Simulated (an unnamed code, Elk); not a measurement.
# Bonding as seen by X-rays: CsGeF3

Structure refinements treat a crystal as free atoms side by side. For a made-up structure of CsGeF3 (cell and positions from a PBEsol relaxation) the runs below show what the calculated density changes in F(hkl).

Method: DFT, PBE, all-electron APW+lo, Dirac cores, scalar-relativistic bands, static density, no spin, in Elk 11.2.3 (patched build).

The structure was built from a prototype and need not be the compound's stable phase.

### 1. The structure

It takes space group Cm (No. 8, monoclinic). Conventional cell: a = 6.464 Å, b = 6.809 Å, c = 4.707 Å, α = 90.00°, β = 95.19°, γ = 90.00°. Nearest to Cs lie 12 F at 3.19 to 3.48 Å. Nearest to Ge lie 3 F at 1.88 Å. Nearest to F lie 2 Ge at 1.88 to 2.81 Å and 4 Cs at 3.19 to 3.48 Å. F has 2 Ge at 1.88 to 2.83 Å and 4 Cs at 3.21 to 3.44 Å nearest. Farther neighbours and most contacts between anions are not listed.

### 2. Ground state and structure factors

An all-electron density is needed, since X-rays see the cores too. Task 0 finds the density and task 195 Fourier-transforms it; tshift is off so that phases refer to the origin typed.

elk.in

```
tasks
  0
  195

xctype
  20

spinpol
  .false.

rgkmax
  7.0

gmaxvr
  14.0

lmaxo
  7

lmaxapw
  8

swidth
  0.002

tshift
  .false.

ramdisk
  .false.

hmaxvr
  5.5

maxscl
  120

epspot
  1e-06

sppath
  './'

avec
  6.09439276785 -6.43324933547 0.40634156091
  6.09439276785 6.43324933547 0.40634156091
  0.21338025973 0.00000000000 8.89194728198

atoms
  3
  'Cs.in'
  1
  0.8782734713 0.8782734713 0.6173536055   0.000000 0.000000 0.000000
  'Ge.in'
  1
  0.3867020926 0.3867020926 0.1101524233   0.000000 0.000000 0.000000
  'F.in'
  3
  0.3763304686 0.9842412106 0.1247649482   0.000000 0.000000 0.000000
  0.9842412106 0.3763304686 0.1247649482   0.000000 0.000000 0.000000
  0.3756527568 0.3756527568 0.5112640748   0.000000 0.000000 0.000000

ngridk
  5 5 5
```

Started as:

```console
OMP_NUM_THREADS=4 elk
```

Numbers of over 12 decimals in the logs are rounded to 6 here.

Output:

```text
┌─────────────────────────┐
│ Elk code version 11.2.3 │
└─────────────────────────┘

All units are atomic (Hartree, Bohr, etc.)

┌─────────────────────────────────────────────────┐
│ Ground-state run starting from atomic densities │
└─────────────────────────────────────────────────┘

Lattice vectors :
   6.094392768      -6.433249335      0.4063415609
   6.094392768       6.433249335      0.4063415609
  0.2133802597       0.000000000       8.891947282

Reciprocal lattice vectors :
  0.5163151369     -0.4883368403     -0.1239002600E-01
  0.5163151369      0.4883368403     -0.1239002600E-01
 -0.4718883097E-01  0.4479015626E-18  0.7077476139

Unit cell volume      :    696.1330834
Brillouin zone volume :   0.3563258511

Muffin-tin inner radius fraction :   0.1000000000E-01

Nuclei treated as point charges

Species : 1 (Cs)
 parameters loaded from : Cs.in
 name : caesium
 nuclear charge    :   -55.00000000
 electronic charge :    55.00000000
 atomic mass :    242271.8146
 muffin-tin radius :    2.800000000
 number of radial points in muffin-tin :   1393
 inner part over the whole radius :   0.9975634425E-02
 number on inner part of muffin-tin    :    996
 approximate nuclear radius :   0.9115647269E-04
 number of mesh points to nuclear radius :    503
 atomic positions (lattice), magnetic fields (Cartesian) :
  1 :   0.87827347  0.87827347  0.61735361    0.00000000  0.00000000  0.00000000

Species : 2 (Ge)
 parameters loaded from : Ge.in
 name : germanium
 nuclear charge    :   -32.00000000
 electronic charge :    32.00000000
 atomic mass :    132414.6196
 muffin-tin radius :    1.913466925
 number of radial points in muffin-tin :    993
 inner part over the whole radius :   0.9945760715E-02
 number on inner part of muffin-tin    :    698
 approximate nuclear radius :   0.7637961215E-04
 number of mesh points to nuclear radius :    345
 atomic positions (lattice), magnetic fields (Cartesian) :
  1 :   0.38670209  0.38670209  0.11015242    0.00000000  0.00000000  0.00000000

Species : 3 (F)
 parameters loaded from : F.in
 name : fluorine
 nuclear charge    :   -9.000000000
 electronic charge :    9.000000000
 atomic mass :    34631.97045
 muffin-tin radius :    1.594555771
 number of radial points in muffin-tin :    593
 inner part over the whole radius :   0.9905394023E-02
 number on inner part of muffin-tin    :    407
 approximate nuclear radius :   0.5278478738E-04
 number of mesh points to nuclear radius :    177
 atomic positions (lattice), magnetic fields (Cartesian) :
  1 :   0.37633047  0.98424121  0.12476495    0.00000000  0.00000000  0.00000000
  2 :   0.98424121  0.37633047  0.12476495    0.00000000  0.00000000  0.00000000
  3 :   0.37565276  0.37565276  0.51126407    0.00000000  0.00000000  0.00000000

Total number of atoms per unit cell :    5
Total muffin-tin volume :    172.2467153
 ratio of muffin-tin to unit cell volume :   0.2474336006

Spin treatment :
 spin-unpolarised

Number of Bravais lattice symmetries :    4
Number of crystal symmetries         :    2
Crystal has no inversion symmetry
Complex Hermitian eigensolver will be used

k-point grid :      5     5     5
k-point offset :    0.000000000       0.000000000       0.000000000
k-point set is reduced with full crystal symmetry group
Total number of k-points :       75

Muffin-tin radius times maximum |G+k| :    7.000000000
 using average radius
Maximum |G+k| for APW functions       :    3.685322238
Maximum (1/2)|G+k|²                   :    6.790799999
Maximum |G| for potential and density :    14.00000000
Constant for pseudocharge density :   10
 order of it for each species :   17  17  17
 order of it for pair densities of each species (exact exchange by exxq0 0: 18) :   17  10   5
Radial integration step length :    1

G-vector grid sizes :     40    40    40
Number of G-vectors :    32223

Maximum angular momentum used for
 APW functions            :    8
 outer part of muffin-tin :    7
 inner part of muffin-tin :    2

[...]
exchange                    :     -298.79954096977
 correlation                 :     -5.462761
 electron entropic           :    -0.42809096101260E-11
 total energy                :     -10190.620390980

Density of states at Fermi energy :   0.4865583091E-07
 (states/Hartree/unit cell)

Estimated indirect band gap :   0.1681711207
 from k-point 40 to k-point 40
Estimated direct band gap   :   0.1681711207
 at k-point 40

Charges :
 core                        :    60.00000000
 valence                     :    54.00000000
 interstitial                :    6.690097835
 muffin-tins (core leakage)
  species : 1 (Cs)
   atom 1                    :    52.88691271     (  0.1212884093E-04)
  species : 2 (Ge)
[...]
species : 3 (F)
[...]
total in muffin-tins        :    107.3099022
 total calculated charge     :    113.9942152
 total charge                :    114.0000000
 error                       :   0.5784830330E-02

RMS change in Kohn-Sham potential (target) :   0.8086963986     (  0.1000000000E-05)
Absolute change in total energy (target)   :   0.4781163857     (  0.1000000000E-03)

[... loops 3 to 15 left out ...]

┌──────────────────┐
│ Loop number : 16 │
└──────────────────┘

Energies :
 Fermi                       :     0.129483
 sum of occupied eigenvalues :     -6141.4671955583
 electron kinetic            :      10738.683033001
 core electron kinetic       :      10266.690268632
 Coulomb                     :     -20624.158571122
 Coulomb potential           :     -16484.496169025
 nuclear-nuclear             :     -952.63001812904
 electron-nuclear            :     -22872.250806024
 Hartree                     :      3200.7222530315
 Madelung                    :     -12381.910486610
 xc potential                :     -395.65405953427
 exchange                    :     -298.28033852395
 correlation                 :     -5.462974
 electron entropic           :    -0.42732591394150E-11
 total energy                :     -10189.218850599

Density of states at Fermi energy :   0.4866039131E-07
 (states/Hartree/unit cell)

Estimated indirect band gap :   0.1527943232
 from k-point 58 to k-point 56
Estimated direct band gap   :   0.1528327704
 at k-point 56

Charges :
 core                        :    60.00000000
 valence                     :    54.00000000
 interstitial                :    7.105423108
 muffin-tins (core leakage)
  species : 1 (Cs)
[...]
species : 2 (Ge)
[...]
species : 3 (F)
[...]
total in muffin-tins        :    106.8945769
 total calculated charge     :    113.9943234
 total charge                :    114.0000000
 error                       :   0.5676622128E-02

RMS change in Kohn-Sham potential (target) :   0.6333312538E-07 (  0.1000000000E-05)
Absolute change in total energy (target)   :   0.3625257887E-04 (  0.1000000000E-03)

Convergence targets achieved

┌──────────────────┐
│ Loop number : 17 │
└──────────────────┘

Energies :
 Fermi                       :     0.129483
 sum of occupied eigenvalues :     -6141.4671950821
 electron kinetic            :      10738.683032658
 core electron kinetic       :      10266.690267729
 Coulomb                     :     -20624.158570086
 Coulomb potential           :     -16484.496167173
 nuclear-nuclear             :     -952.63001812904
 electron-nuclear            :     -22872.250805746
 Hartree                     :      3200.7222537885
 Madelung                    :     -12381.910486499
 xc potential                :     -395.65406056644
 exchange                    :     -298.28033853933
 correlation                 :     -5.462974
 electron entropic           :    -0.42732591394150E-11
 total energy                :     -10189.218849924

Density of states at Fermi energy :   0.4866038928E-07
 (states/Hartree/unit cell)

Estimated indirect band gap :   0.1527943302
 from k-point 40 to k-point 56
Estimated direct band gap   :   0.1528327775
 at k-point 56

Charges :
 core                        :    60.00000000
 valence                     :    54.00000000
 interstitial                :    7.105423039
 muffin-tins (core leakage)
  species : 1 (Cs)
[...]
species : 2 (Ge)
[...]
species : 3 (F)
   atom 1                    :    8.210043223     ( -0.2692225967E-06)
   atom 2                    :    8.210043223     ( -0.2692225967E-06)
   atom 3                    :    8.210269631     ( -0.2692224110E-06)
 total in muffin-tins        :    106.8945770
 total calculated charge     :    113.9943234
 total charge                :    114.0000000
 error                       :   0.5676622100E-02

┌──────────────────────────────┐
│ Self-consistent loop stopped │
└──────────────────────────────┘

Warning : core states of species 2 leak from the muffin-tin :   0.5163177536E-02

Wrote STATE.OUT
```

Wall time 2 min (4 threads of Intel Xeon Platinum 8488C (Sapphire Rapids), shared host); peak memory 0.25 GiB; 7.5 min of CPU time.

SFACRHO.OUT:

```text

h k l indices transformed by vhmat matrix:
   1.000000000       0.000000000       0.000000000    
   0.000000000       1.000000000       0.000000000    
   0.000000000       0.000000000       1.000000000    

      h      k      l  multipl.   |H|            Re(F)            Im(F)           |F|

      0      0      0      1   0.0000000       114.00000      0.13110983E-15   114.00000    
      0      0     -1      1  0.70931902      -11.124361       3.9479809       11.804150    
      0      0      1      1  0.70931902      -11.124361      -3.9479809       11.804150    
      0     -1      0      2  0.71077964       10.472372       4.8066453       11.522778    
      0      1      0      2  0.71077964       10.472372      -4.8066453       11.522778    
      0      1      1      2  0.97060524      -71.065624       1.6497865       71.084772    
     -1      0     -1      2  0.97060524      -71.065624      -1.6497865       71.084772    
     -1      1      0      2  0.97667368       70.800653     -0.13213810E-13   70.800653    
      1      1      0      1   1.0329276      -3.6633303      -69.640359       69.736644    
     -1     -1      0      1   1.0329276      -3.6633303       69.640359       69.736644    
      1      0     -1      2   1.0366329       1.9249098       69.509017       69.535665    
     -1      0      1      2   1.0366329       1.9249098      -69.509017       69.535665    
      1      1      1      1   1.1989744      -27.123939       23.259678       35.731228    
     -1     -1     -1      1   1.1989744      -27.123939      -23.259678       35.731228    
      1     -1     -1      2   1.2070729      -28.310161       22.134884       35.936309    
     -1      1      1      2   1.2070729      -28.310161      -22.134884       35.936309    
     -1     -1      1      1   1.3048395       16.922220      -32.679071       36.800587    
      1      1     -1      1   1.3048395       16.922220       32.679071       36.800587
```

Elk indexes on the primitive cell of elk.in and gives |H| = 4π sin θ/λ in inverse bohr. Below, one row stands for each form hkl of the conventional cell (m members, Friedel mates merged), F is for one primitive cell and the density is static (no thermal factor). Free-atom factors are Waasmaier and Kirfel's, and R is Σm||F|−|F'||/Σm|F|. Elk warned that it couldn't find a linearisation energy, which lowers the accuracy of some states in this run and its variants.

| hkl | m | sin θ/λ (Å⁻¹) | abs F, DFT | neutral atoms | diff. | abs of complex diff. |
| --- | --- | --- | --- | --- | --- | --- |
| 001 | 2 | 0.107 | 11.804 | 11.864 | -0.060 | 0.088 |
| 110 | 4 | 0.107 | 11.523 | 11.593 | -0.070 | 0.086 |
| 1 1 -1 | 4 | 0.146 | 71.085 | 71.163 | -0.078 | 0.078 |
| 020 | 2 | 0.147 | 70.801 | 70.885 | -0.084 | 0.084 |
| 200 | 2 | 0.155 | 69.737 | 69.958 | -0.222 | 0.241 |
| 111 | 4 | 0.156 | 69.536 | 69.764 | -0.228 | 0.247 |
| 2 0 -1 | 2 | 0.180 | 35.731 | 35.276 | +0.455 | 0.455 |
| 021 | 4 | 0.181 | 35.936 | 35.477 | +0.459 | 0.460 |
| 201 | 2 | 0.196 | 36.801 | 36.193 | +0.608 | 0.609 |
| 002 | 2 | 0.213 | 83.058 | 82.731 | +0.326 | 0.450 |
| 220 | 4 | 0.214 | 83.141 | 82.809 | +0.332 | 0.460 |
| 1 1 -2 | 4 | 0.232 | 18.044 | 17.899 | +0.145 | 0.316 |
| 2 2 -1 | 4 | 0.233 | 18.967 | 18.808 | +0.159 | 0.314 |
| 130 | 4 | 0.234 | 18.465 | 18.316 | +0.149 | 0.307 |
| 310 | 4 | 0.244 | 15.921 | 15.768 | +0.153 | 0.209 |
| 112 | 4 | 0.245 | 15.959 | 15.804 | +0.155 | 0.212 |
| 221 | 4 | 0.245 | 15.603 | 15.456 | +0.147 | 0.205 |
| 2 0 -2 | 2 | 0.252 | 58.481 | 58.455 | +0.026 | 0.251 |
| 1 3 -1 | 4 | 0.254 | 57.562 | 57.553 | +0.008 | 0.236 |
| 3 1 -1 | 4 | 0.258 | 56.608 | 56.666 | -0.059 | 0.201 |
| 022 | 4 | 0.259 | 56.656 | 56.712 | -0.056 | 0.207 |
| 131 | 4 | 0.260 | 56.821 | 56.874 | -0.053 | 0.199 |

### 3. The highest occupied states alone

An energy window below the Fermi level keeps the highest occupied states, to see at which angles they scatter; shallow core shells can lie inside it and anion s states outside. No new self-consistency is needed.

elk.in, as its differences from that of step 2:

```diff
@@ -1,3 +1,2 @@
 tasks
-  0
   195
@@ -40,2 +39,5 @@
 
+wsfac
+  -0.421760 0.429480
+
 sppath
```

Started as:

```console
OMP_NUM_THREADS=4 elk
```

Output:

```text
┌─────────────────────────────────┐
│ Elk code version 11.2.3 started │
└─────────────────────────────────┘

Info(readinput): the functional depends on the density's gradient
 muffin-tin radial points multiplied by    2.00000
 (not where nrmtscf is given)

┌────────────────────┐
│ Current task : 195 │
└────────────────────┘
Info(checkmt): changed muffin-tin radius of species 2 (Ge) from   2.4000 to   1.9135
Info(checkmt): changed muffin-tin radius of species 3 (F) from   2.0000 to   1.5946

Warning(linengy): could not find 1 linearisation energies in s.c. loop 1

Info(sfacrho): density structure factors written to SFACRHO.OUT

 Energy window :  -0.4217600000      0.4294800000

┌──────────────────┐
│ Elk code stopped │
└──────────────────┘
```

It took 8.7 s on 4 threads; peak memory 0.15 GiB; 13 s of CPU time.

States within 15 eV below the Fermi level hold 26.00 electrons; any levels below the window count with the cores. Their amplitudes can exceed the total, where window and core parts have opposite phase:

| hkl | sin θ/λ (Å⁻¹) | abs F, window | abs F, all |
| --- | --- | --- | --- |
| 001 | 0.107 | 4.721 | 11.804 |
| 110 | 0.107 | 4.532 | 11.523 |
| 1 1 -1 | 0.146 | 1.557 | 71.085 |
| 020 | 0.147 | 1.415 | 70.801 |
| 200 | 0.155 | 4.712 | 69.737 |
| 111 | 0.156 | 4.670 | 69.536 |
| 2 0 -1 | 0.180 | 10.114 | 35.731 |
| 021 | 0.181 | 10.153 | 35.936 |
| 201 | 0.196 | 11.395 | 36.801 |
| 002 | 0.213 | 9.340 | 83.058 |

(Part 1 of 2 ends here.)

[Logs are printed without paths, hosts, clocks, repeated set-up lines and the standing remarks that a program may print on its own settings, such as how far it seeks lower states.]

[Hosts, paths, dates, database ids (printed as entryN), source tags and the programs' standing remarks are cut or masked in the printed files.]
